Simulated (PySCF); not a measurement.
Gas-phase reaction: 3 N2H2 + 2 c-Si3H6 = 6 HSiNH2

Method: PySCF energies (xtb for GFN2) plus ideal-gas RRHO corrections (1 bar). † marks an energy on the PBE0/def2-TZVP geometry and frequencies; other levels use their own. 6-31G* has spherical d functions here. All species are closed-shell singlets. c-Si3H6, HSiNH2: computed as isolated molecules; such fragments, hydroxides, amides, oligomers or adducts are transient or little studied in the gas.

```tsv
level	ΔH°(298 K), kJ
BLYP/def2-TZVP†	-482
GFN2-xTB	-565
HF/6-31G*	[?]
PBE0/def2-SVP†	[?]
ωB97M-V/def2-TZVP†	[?]
ωB97X-V/def2-TZVP†	-378
```

**Question.** Fill in the missing entries.

**Answer.** 
- HF/6-31G*, ΔH°(298 K), kJ: -433
- PBE0/def2-SVP†, ΔH°(298 K), kJ: -342
- ωB97M-V/def2-TZVP†, ΔH°(298 K), kJ: -502
